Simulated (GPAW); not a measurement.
A computed O K-edge spectrum of one site in a crystal of O, Sn and Ta, with its zero at a photon energy of about 530.8 eV (raw 539.7 eV, less 8.9 eV of added terms; uncertain by a few eV). Method: GPAW, PBE, excited-electron core hole (neutral cell) in a small cell, dipole transitions, broadening that rises with energy, without spin-orbit coupling.

Energy from the lowest empty level; intensity scaled to a mean of 1 over the first 20 eV:

```
E (eV)  intensity
  -2.0       0.00
  -1.5       0.00
  -1.0       0.01
  -0.5       0.13
   0.0       0.74
   0.5       1.79
   1.0       2.35
   1.5       1.88
   2.0       1.26
   2.5       0.97
   3.0       0.75
   3.5       0.49
   4.0       0.20
   4.5       0.17
   5.0       0.43
   5.5       0.63
   6.0       0.72
   6.5       0.81
   7.0       0.91
   7.5       1.23
   8.0       1.77
   8.5       2.09
   9.0       1.99
   9.5       1.72
  10.0       1.46
  10.5       1.20
  11.0       0.98
  11.5       0.80
  12.0       0.66
  12.5       0.57
  13.0       0.51
  13.5       0.49
  14.0       0.52
  14.5       0.59
  15.0       0.70
  15.5       0.83
  16.0       0.96
  16.5       1.06
  17.0       1.11
  17.5       1.11
  18.0       1.05
  18.5       0.95
  19.0       0.81
  19.5       0.68
  20.0       0.57
  20.5       0.47
  21.0       0.40
  21.5       0.34
  22.0       0.31
  22.5       0.29
  23.0       0.30
  23.5       0.31
  24.0       0.34
  24.5       0.36
  25.0       0.39
  25.5       0.42
  26.0       0.45
  26.5       0.48
  27.0       0.50
  27.5       0.52
  28.0       0.54
  28.5       0.55
  29.0       0.56
  29.5       0.59
  30.0       0.65
  30.5       0.72
  31.0       0.81
  31.5       0.91
```

Question: What surroundings does the absorber have?

A K edge sees empty p states; the first features are O p mixed into the empty d states of the Ta neighbours, and the broad ones above probably into the cations' higher empty bands. It is atom 3 of TaSnO3 (Pm-3m), with 2 Ta at 1.94 Å (linear, site symmetry 4/mmm). Its main maxima below 24 eV lie at 1.0 eV (2.35), 8.6 eV (2.10) and 17.2 eV (1.12). A near-edge spectrum doesn't fix the structure by itself; it is matched against candidates. The primitive cell holds an odd number of electrons, so a spin-paired run has to come out metallic; that is right for a metal, but some such compounds are magnetic or distorted insulators. The mesh is coarse (0.29 Å⁻¹ between points), so small maxima may be mesh ripples. The structure is a published determination, not relaxed.

Measured cost of this study's runs, whether or not they are used above (GPAW, PBE, TaSnO3, cutoff 500 eV), all on 4 MPI ranks of Arm Neoverse V2, shared host:

| run | atoms | k-mesh | spectrum's k-mesh | empty bands | core hole | wall time |
| --- | --- | --- | --- | --- | --- | --- |
| SCF | 5 | 6×6×6 | – | – | – | 12 s |
| core-level spectrum | 20 | 3×3×3 | 4×4×4 | 162 | XCH | 5.3 min |

[Banner, clock and machine lines of the logs are left out without a mark of their own.]

[Logs are printed without paths, hosts, clocks, repeated set-up lines and the standing remarks that a program may print on its own settings, such as how far it seeks lower states.]

[Hosts, paths, dates, database ids (printed as entryN), source tags and the programs' standing remarks are cut or masked in the printed files.]

[Lists of maxima count a maximum above −3 eV only where it reaches 4 % of the highest in the window and stands out from its surroundings by 2 % of it (1.5 % where it reaches 55 %); shoulders and weaker maxima are passed over, and of the rest the first, up to two pre-edge ones and the few strongest are named.]
